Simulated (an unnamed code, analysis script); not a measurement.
# MnAu4: spin spirals and exchange

Does a spiral lie below the collinear start of MnAu4, and how stiff are the moments?

Method: PBE, PAW set soft_1, in the unnamed code.

**1. The starting structure**

It takes space group I4/m (No. 87, tetragonal). The conventional cell has a = 6.531 Å, b = 6.531 Å, c = 4.002 Å, α = 90.00°, β = 90.00°, γ = 90.00°. Mn has 12 Au at 2.86 to 2.93 Å nearest. Au has 9 Au at 2.85 to 2.98 Å and 3 Mn at 2.86 to 2.93 Å nearest. Farther neighbours are not listed.

The cell comes from the Materials Project, a database of computed structures, and the real compound, where it exists, may take another one.

**2. Two spin channels first**

A collinear run comes first: it shows whether moments survive, and how large they are.

input.yaml reads:

```yaml
crystal:
  lattice:
    - [-3.2652766479, 3.2652766479, 2.0010586799]
    - [3.2652766479, -3.2652766479, 2.0010586799]
    - [3.2652766479, 3.2652766479, -2.0010586799]
  atoms:
    - { symbol: Mn, position: [0.0, 0.0, 0.0], spin: 3.5 }
    - { symbol: Au, position: [0.60154496, 0.79538826, 0.39693323] }
    - { symbol: Au, position: [0.79538826, 0.39845504, 0.1938433] }
    - { symbol: Au, position: [0.20461174, 0.60154496, 0.8061567] }
    - { symbol: Au, position: [0.39845504, 0.20461174, 0.60306677] }
magnetization:
  spin_polarized: true
kpoints:
  mp_grid: { grid: [8, 8, 8] }
hamiltonian:
  xc: pbe
  pseudopotentials: { kind: paw, paw: { folder: soft_1 } }
scf:
  occupations: { method: fermi_dirac, width: 0.05 }
  max_iter: 120
  convergence: { dr2_threshold: 1.0e-08 }
  lower_state_search: "off"
output:
  write_density: true
  write_potential: true
  elf: true
  volumetric_format: npy
```

Command:

```bash
$ dft run input.yaml --threads 2 --pin off --max-ram 5632MiB --backend cpu --events-out ev --progress --plain --runs-dir out
```

Numbers of over 12 decimals in the logs are rounded to 6 here.

Output:

```text
Engine: dft, aarch64-unknown-linux-gnu
Pseudopotentials: kind: paw
Pseudopotential: Mn, paw, valence charge 15, recommended cutoff 420 eV (normal), soft_1/Mn.paw
Pseudopotential: Au, paw, valence charge 19, recommended cutoff 420 eV (normal), soft_1/Au.paw
Functional definition: PBE
  parameter kappa = 0.804
  parameter beta = 0.066725
  exchange = pbe_x(kappa = kappa, mu = beta*pi^2/3)
  correlation = pbe_c(beta = beta)
Crystal: 5 atoms, lattice volume = 85.341 Å³
Basis set: ecut = 420 eV, 1671 PW (Γ)
Bands: 57, of which v1, the nominal top of the filled ones, is band 46 counted from 1 (45 counted from 0)
Symmetry: 8 space group operations
Space group: I4/m (ITA 87), of the structure as read, at distance tolerance 4.4e-5 Å
Magnetic group: BNS 87.75 (UNI 735), of the structure as read, at distance tolerance 4.4e-5 Å
k-points: 78 of 512
Non-local potential: Mn, projectors of the file, l = 0: 3, l = 1: 2, l = 2: 3, l = 3: 1
Non-local potential: Au, projectors of the file, l = 0: 3, l = 1: 2, l = 2: 2, l = 3: 1
PAW form: soft (Blöchl's): semilocal exchange-correlation on the pseudo side does not see the compensation charge
PAW one-centre angular grid: Mn, 590 points (default); XC on 64 Gauss nodes
PAW one-centre angular grid: Au, 590 points (default); XC on 64 Gauss nodes
Initial density: superposition of atomic densities (chi_scale 0.1, normalization cell, long waves kept (reshape's long-wave potential 0.01 eV rms))
Starting moments: Σ|m| = 3.5 μB on 1 of 5 sites
Initial wavefunctions: pseudopotential atomic-orbital guess
Functional: x = pbe(κ = 0.804, μ = 0.219515), c = pbe(β = 0.066725)
SCF iter   1: F=—  HF=-56531.163220 eV  |F-HF|=—  |Δ(HF+E_count)|=         —  Δρ=3.60e-1 (↑1.43e-1 ↓3.60e-1)  dr2=2.92e2  dr2_m=1.20e1  M=0.141 μB ∫|m|=0.306 μB  β_m=0.30  ethr=3.10e-3  ⟨swp⟩=5.4  Hψ=28160  notcnv=0  defer=37
preconditioner: auto → Kerker (q_TF=auto, 2.758 Å⁻¹)  [metal: Δε(μ)=0.004 eV  Ē_g=9.075 eV  σ=0.050 eV  W_gap=0.02  n_scr=36 (ndim 8)  ℏωp=28.7 eV  f_vac=0.000  D(μ)=6.61/eV (n_scr^D=70)]
spin=Collinear: Kerker preconditioning applied to the charge; magnetization (m = ρ↑ − ρ↓) channel mixes plain (no charge-response kernel on spin).
SCF iter   2: F=—  HF=-56509.010557 eV  |F-HF|=—  |Δ(HF+E_count)|=    2.22e1  Δρ=1.09e-1 (↑1.09e-1 ↓8.79e-2)  dr2=2.21e1  dr2_m=1.51e-1  M=3.568 μB ∫|m|=3.713 μB  β_m=0.30  ethr=3.10e-3  ⟨swp⟩=4.0  Hψ=21058  notcnv=0  defer=467
SCF iter   3: F=—  HF=-56504.802796 eV  |F-HF|=—  |Δ(HF+E_count)|=    4.21e0  Δρ=4.15e-2 (↑2.34e-2 ↓4.15e-2)  dr2=3.13e0  dr2_m=2.62e-1  M=3.791 μB ∫|m|=4.034 μB  β_m=0.30  ethr=3.10e-3  ⟨swp⟩=2.9  Hψ=18693  notcnv=0  defer=604
SCF iter   4: F=—  HF=-56504.207198 eV  |F-HF|=—  |Δ(HF+E_count)|=   5.96e-1  Δρ=4.06e-2 (↑4.06e-2 ↓9.80e-3)  dr2=2.80e0  dr2_m=3.02e-1  M=3.725 μB ∫|m|=3.996 μB  β_m=0.30  ethr=3.10e-3  ⟨swp⟩=2.5  Hψ=18555  notcnv=0  defer=464
SCF iter   5: F=—  HF=-56504.621447 eV  |F-HF|=—  |Δ(HF+E_count)|=   4.14e-1  Δρ=5.27e-2 (↑2.73e-2 ↓5.27e-2)  dr2=5.50e0  dr2_m=1.63e-1  M=3.968 μB ∫|m|=4.210 μB  β_m=0.30  ethr=3.07e-3  ⟨swp⟩=3.0  Hψ=17267  notcnv=0  defer=454
SCF iter   6: F=—  HF=-56504.106749 eV  |F-HF|=—  |Δ(HF+E_count)|=   5.15e-1  Δρ=3.30e-2 (↑9.70e-3 ↓3.30e-2)  dr2=8.18e-1  dr2_m=3.24e-1  M=4.095 μB ∫|m|=4.376 μB  β_m=0.30  ethr=3.07e-3  ⟨swp⟩=2.0  Hψ=11877  notcnv=0  defer=626
SCF iter   7: F=—  HF=-56504.036529 eV  |F-HF|=—  |Δ(HF+E_count)|=   7.02e-2  Δρ=1.72e-2 (↑1.72e-2 ↓1.47e-2)  dr2=1.11e-2  dr2_m=1.97e-1  M=4.063 μB ∫|m|=4.376 μB  β_m=0.30  ethr=8.99e-4  ⟨swp⟩=2.1  Hψ=10351  notcnv=0  defer=637
Mixer restart at iter 7: flushing history
spin-set hold released at iteration 7 (the charge has settled, or the pull on large starting moments outlasts its swing): the magnetisation degrees of freedom join the quasi-Newton model from the next iteration; the mixer history was flushed
SCF iter   8: F=—  HF=-56504.054302 eV  |F-HF|=—  |Δ(HF+E_count)|=   1.78e-2  Δρ=1.26e-2 (↑1.21e-2 ↓1.26e-2)  dr2=3.96e-3  dr2_m=1.18e-1  M=4.093 μB ∫|m|=4.416 μB  β_m=0.65  ethr=1.22e-5  ⟨swp⟩=2.1  Hψ=12873  notcnv=0  defer=552
SCF iter   9: F=—  HF=-56504.094219 eV  |F-HF|=—  |Δ(HF+E_count)|=   3.99e-2  Δρ=6.87e-3 (↑6.87e-3 ↓3.44e-3)  dr2=7.72e-2  dr2_m=2.51e-3  M=4.126 μB ∫|m|=4.486 μB  β_m=0.51  ethr=4.35e-6  ⟨swp⟩=2.5  Hψ=16553  notcnv=0  defer=552
SCF iter  10: F=—  HF=-56504.082345 eV  |F-HF|=—  |Δ(HF+E_count)|=   1.19e-2  Δρ=4.37e-4 (↑3.06e-4 ↓4.37e-4)  dr2=3.90e-4  dr2_m=1.88e-5  M=4.156 μB ∫|m|=4.517 μB  β_m=0.75  ethr=4.35e-6  ⟨swp⟩=2.1  Hψ=17012  notcnv=0  defer=546
SCF iter  11: F=—  HF=-56504.082308 eV  |F-HF|=—  |Δ(HF+E_count)|=   3.70e-5  Δρ=1.26e-4 (↑1.13e-4 ↓1.26e-4)  dr2=5.53e-5  dr2_m=6.51e-7  M=4.155 μB ∫|m|=4.516 μB  β_m=0.88  ethr=4.29e-7  ⟨swp⟩=2.2  Hψ=13928  notcnv=0  defer=535
SCF iter  12: F=—  HF=-56504.082302 eV  |F-HF|=—  |Δ(HF+E_count)|=   6.39e-6  Δρ=5.08e-5 (↑4.17e-5 ↓5.08e-5)  dr2=1.35e-5  dr2_m=8.25e-8  M=4.155 μB ∫|m|=4.516 μB  β_m=0.91  ethr=6.08e-8  ⟨swp⟩=2.3  Hψ=14358  notcnv=0  defer=535
SCF iter  13: F=—  HF=-56504.082299 eV  |F-HF|=—  |Δ(HF+E_count)|=   3.01e-6  Δρ=3.40e-5 (↑3.40e-5 ↓2.25e-5)  dr2=4.00e-6  dr2_m=5.24e-8  M=4.155 μB ∫|m|=4.516 μB  β_m=0.93  ethr=1.48e-8  ⟨swp⟩=2.4  Hψ=14313  notcnv=0  defer=535
SCF iter  14: F=—  HF=-56504.082296 eV  |F-HF|=—  |Δ(HF+E_count)|=   2.98e-6  Δρ=8.64e-6 (↑7.63e-6 ↓8.64e-6)  dr2=2.45e-7  dr2_m=1.19e-9  M=4.155 μB ∫|m|=4.516 μB  β_m=0.97  ethr=4.40e-9  ⟨swp⟩=1.9  Hψ=9277  notcnv=0  defer=535
SCF iter  15: F=—  HF=-56504.082296 eV  |F-HF|=—  |Δ(HF+E_count)|=   8.03e-9  Δρ=3.42e-6 (↑3.42e-6 ↓3.40e-6)  dr2=4.31e-8  dr2_m=1.37e-10  M=4.155 μB ∫|m|=4.516 μB  β_m=0.96  ethr=2.69e-10  ⟨swp⟩=1.0  Hψ=8361  notcnv=0  defer=535
SCF iter  16: F=-56504.082296 eV  HF=-56504.082296 eV  |F-HF|=5.97e-10  |Δ(HF+E_count)|=   5.89e-9  Δρ=5.71e-7 (↑5.71e-7 ↓5.37e-7)  dr2=1.03e-9  dr2_m=3.94e-12  M=4.155 μB ∫|m|=4.516 μB  ethr=1.10e-11  ⟨swp⟩=9.6  Hψ=27252  notcnv=0
SCF 1 converged in 16 iterations: F = -56504.082296 eV  dr2 = 1.03e-9
  greatest PAW one-centre occupation: 1.000 electrons in one spin orbital (limit 2), on the Mn atom at site 0 (counted from 0), in its partial waves of l = 1
SCF converged after 16 iterations
Magnetization: 4.1547 μB (47.5773 up, 43.4227 down)
Absolute magnetization: 4.5211 μB (∫|ρ↑−ρ↓|, with the PAW one-centre terms)
Spin contamination: 0.2788 ħ² per cell (⟨S²⟩ above its minimum at these occupations)
Per-site moments (μB) at R_I (Å): [(4.020251, 1.178713), (0.028051, 1.175107), (0.028051, 1.175107), (0.028051, 1.175107), (0.028051, 1.175107)]
Free energy (F): -56504.082296 eV
Harris-Foulkes:  -56504.082296 eV  (|F-HF|=5.97e-10)
Internal energy: -56504.068981 eV  (E = F + TS)
E sigma→0 (E₀):  -56504.075638 eV
Entropy (-TS):   -0.013315 eV (-2.663 meV/atom)
Fermi energy:    18.949393 eV
--- Per-component energies (eV) ---
  E_band       = -1145.348089
  E_kinetic    = 2623.325177
  E_local      = -9154.789993  (includes V_loc(G=0)·N_el)
  E_nonlocal   = 854.350222
  E_hartree    = 3826.608933
  E_xc         = -969.095853
  E_vxc        = -1183.742781  (∫ρ·V_xc dr)
  E_paw        = -40255.943789  (= ΣΔE_a)
  E_vpaw       = -1937.715802  (= ΣTr[D̂ρ^β])
  E_aug_tail   = 0.006770  (compensation charges beyond the density's cutoff)
  E_ewald      = -13428.530447
  E_smearing   = -0.013315  (= −TS)
  E_closure    = -0.000000  (closes the sum)
  Σ components = -56504.082296   (vs F -56504.082296, Δ=0.00e0)
--- Band table (eV; the first three rows and the last of 156) ---
  k-point 0 ↑: bands = [... 42 lower, 16.7740, 16.8444, 17.2069, 17.2069, 20.0605, 20.6222, 20.6222, 21.3210, ... 7 higher]
  k-point 1 ↑: bands = [... 42 lower, 16.6818, 16.7498, 17.2652, 17.3386, 18.9941, 20.5252, 20.7286, 22.6181, ... 7 higher]
  k-point 2 ↑: bands = [... 42 lower, 16.6437, 16.8345, 17.3558, 17.4278, 17.8773, 20.3025, 20.9457, 23.9409, ... 7 higher]
  k-point 77 ↓: bands = [... 42 lower, 17.2053, 17.2053, 20.4153, 20.4293, 20.4293, 20.4496, 20.5984, 20.7037, ... 7 higher]
```

It took 36 s on 2 threads of Arm Neoverse V2, shared host; peak memory 0.68 GiB; 69 s of CPU time.

The column dr2 measures how far the density is from self-consistency, as an energy; F and HF (Harris–Foulkes) agree once it is small.

Spin moment in the atom's sphere by atom:

| atom | spin moment in the atom's sphere (μB) |
| --- | --- |
| Mn1 | 4.02 |
| Au2 | 0.03 |
| Au3 | 0.03 |
| Au4 | 0.03 |
| Au5 | 0.03 |

Tables count atoms from 1; parts of the log count from 0.

The run ends ferromagnetic, with a net moment of 4.16 μB a cell. With one Mn atom carrying the moment, parallel order of its images is forced by the cell, not found.

Spin density in the ab plane of the conventional cell at fractional z = 0.000, with atoms of Mn and Au within 0.2 Å of it.

Ten even steps from '_' (0.0 e/Å³) to '@' (6.7 e/Å³), each cell a mean:
```
##::____________________________..++
..________________________________..
____________________________________
____________________________________
____________________________________
____________________________________
____________________________________
____________________________________
____________________________________
____________________________________
____________________________________
____________________________________
____________________________________
____________________________________
____________________________________
____________________________________
--..______________________________::
@@--____________________________..##
```
Columns run along a (6.5 Å), rows up along b (6.5 Å), edges of the conventional cell, whose origin can differ from the input's. Atoms in or near the plane, at fractional coordinates: Mn at (0.00, 0.00), Au at (0.80, 0.40), Au at (0.40, 0.20), Au at (0.60, 0.80), Au at (0.20, 0.60).

Valence density in the ab plane of the conventional cell at fractional z = 0.000, with atoms of Mn and Au within 0.2 Å of it. It is the smooth field of the valence electrons, not physical close to the nuclei.

Ten steps, logarithmic in the rise over the least value, from '_' (0 e/Å³) to '@' (24 e/Å³), each cell a mean:
```
@@##--____________..::::..____..++%%
++==..__________..==++++==::____::++
....__________..--**##%%**--..____..
____......____..--##%%%%##==..______
__..--====::....--**####**--..______
..--++####++::....--++++==::________
..==##%%%%**--..__..::::....________
..==##%%%%**--..______......::....__
..::++****++::________..::==++==::..
__..::----::..________..==######++::
______............____::++%%%%%%**::
________..::------....::++##%%##++::
________..==******--....--++**++--..
________::++%%%%##++::__..::::::..__
________::**%%%%##++::______________
--::____..==**##**--..__________..--
##++::__..::--==--..__________..==##
@@##--______........__________..++@@
```
Columns run along a (6.5 Å), rows up along b (6.5 Å), edges of the conventional cell, whose origin can differ from the input's. Atoms in or near the plane, at fractional coordinates: Mn at (0.00, 0.00), Au at (0.80, 0.40), Au at (0.40, 0.20), Au at (0.60, 0.80), Au at (0.20, 0.60).

ELF in the ab plane of the conventional cell at fractional z = 0.000, with atoms of Mn and Au within 0.2 Å of it. It is the smooth field of the valence electrons, not physical close to the nuclei.

Ten even steps from '_' (0.13) to '@' (0.77), each cell a mean:
```
%%++..__________....::::::..____--##
==::____________::==++++==--..__..--
______..______..--++####++==::..____
__..::::....__..--**@@@@**==::..____
..::--====::....--++####++--..______
..--++****==::....--++++--::..______
..==**%%%%++--....::::::....________
..==**%%%%++--..............::::..__
..--++****==::..______..::==++==--..
....::----::....____..::==**##**==::
____..................::++##@@##++::
________..::------....::==**%%**++::
________..==++**++--....--==++++--..
______..--++##@@##==::....::----::..
______..--++##@@##==::____........__
::____..::==****++==..____________..
**==..__::::====--::..__________::++
@@**::__............____________==%%
```
Columns run along a (6.5 Å), rows up along b (6.5 Å), edges of the conventional cell, whose origin can differ from the input's. Atoms in or near the plane, at fractional coordinates: Mn at (0.00, 0.00), Au at (0.80, 0.40), Au at (0.40, 0.20), Au at (0.60, 0.80), Au at (0.20, 0.60).

**3. Denser mesh**

Levels at the Fermi energy are partly filled, so moments and energy differences can hang on the k-mesh, and the state is solved again on a denser one.

input.yaml, the sections that differ from step 2:

```yaml
crystal:
  lattice:
    - [-3.2652766479, 3.2652766479, 2.0010586799]
    - [3.2652766479, -3.2652766479, 2.0010586799]
    - [3.2652766479, 3.2652766479, -2.0010586799]
  atoms:
    - { symbol: Mn, position: [0.0, 0.0, 0.0], spin: 4.02 }
    - { symbol: Au, position: [0.60154496, 0.79538826, 0.39693323] }
    - { symbol: Au, position: [0.79538826, 0.39845504, 0.1938433] }
    - { symbol: Au, position: [0.20461174, 0.60154496, 0.8061567] }
    - { symbol: Au, position: [0.39845504, 0.20461174, 0.60306677] }
kpoints:
  mp_grid: { grid: [11, 11, 11] }
basis:
  ecutwfc: 420.0
checkpoint:
  read: start
  write: ck
  compress: false
  write_wavefunctions: false
  write_every: 100000
# magnetization, hamiltonian, scf: as in step 2
# output: removed
```

Command:

```bash
$ dft run input.yaml --threads 4 --pin off --max-ram 11264MiB --backend cpu --events-out ev --progress --plain --runs-dir out
```

Output:

```text
[...]
Absolute magnetization: 4.5155 μB (∫|ρ↑−ρ↓|, with the PAW one-centre terms)
[...]
Per-site moments (μB) at R_I (Å): [(4.014135, 1.178713), (0.025936, 1.175107), (0.025936, 1.175107), (0.025936, 1.175107), (0.025936, 1.175107)]
Free energy (F): -56504.079463 eV
[...]
Internal energy: -56504.066570 eV  (E = F + TS)
E sigma→0 (E₀):  -56504.073017 eV
Entropy (-TS):   -0.012893 eV (-2.579 meV/atom)
Fermi energy:    18.959030 eV
[...]
[key lines of the parts left out:]
SCF converged after 6 iterations
Magnetization: 4.1341 μB (47.5670 up, 43.4330 down)
```

Elapsed: 18 s, on 4 threads; peak memory 1.2 GiB; 70 s of CPU time.

Spin moment in the atom's sphere by atom:

| atom | spin moment in the atom's sphere (μB) |
| --- | --- |
| Mn1 | 4.01 |
| Au2 | 0.03 |
| Au3 | 0.03 |
| Au4 | 0.03 |
| Au5 | 0.03 |

The run ends ferromagnetic, with a net moment of 4.13 μB a cell, against 4.16 μB on the first mesh.

Each spiral starts from these moments, tilted 90° from the rotation axis z (a flat spiral); sizes are free, while the program holds flat spirals in their plane. Spin–orbit coupling is switched off, so the energy does not depend on how the axis lies in the crystal. The folder named start holds the saved collinear state, from which each run begins.

The runs on spinors take the mesh 12×12×12.

[end of part 1 of 2]

[Logs and program files are shortened in this print: banners, set-up blocks, solver, clock and traceback lines can be left out without a mark of their own.]

[Logs are printed without paths, hosts, clocks, repeated set-up lines and the standing remarks that a program may print on its own settings, such as how far it seeks lower states.]

[Hosts, paths, dates, database ids (printed as entryN), source tags and the programs' standing remarks are cut or masked in the printed files.]
